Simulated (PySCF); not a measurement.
Gas-phase reaction: AuCl = Au + Cl

Method: PySCF energies (xtb for GFN2) plus ideal-gas RRHO corrections (1 bar). † marks an energy on the PBE0/def2-TZVP geometry and frequencies; other levels use their own. MP2 and CCSD(T) freeze the core. Open shells (unrestricted): Au (multiplicity 2), Cl (multiplicity 2); the rest are closed-shell singlets. GFN2 has no spin-polarisation term. Spin-orbit splitting is ignored; it lowers the true energy and changes the entropy of Cl. Au: scalar-relativistic def2 core potential, no spin-orbit coupling. MP2 isn't extrapolated to the basis-set limit. CCSD(T) isn't extrapolated to the basis-set limit. Warning, large T1 diagnostic: AuCl (CCSD(T)/def2-SVP†).

MP2/def2-TZVPP† gives ΔH°(298 K) = 278 kJ.

Task: What do ωB97M-V/def2-TZVP†, CCSD(T)/def2-SVP†, GFN2-xTB give?

Result: ωB97M-V/def2-TZVP†: 282 kJ; CCSD(T)/def2-SVP†: 234 kJ; GFN2-xTB: 369 kJ. For scale, ΔH°(298 K) is 278 kJ at this level, 282 kJ at ωB97M-V/def2-TZVP†, and runs from 155 to 369 kJ over the 18 levels computed.
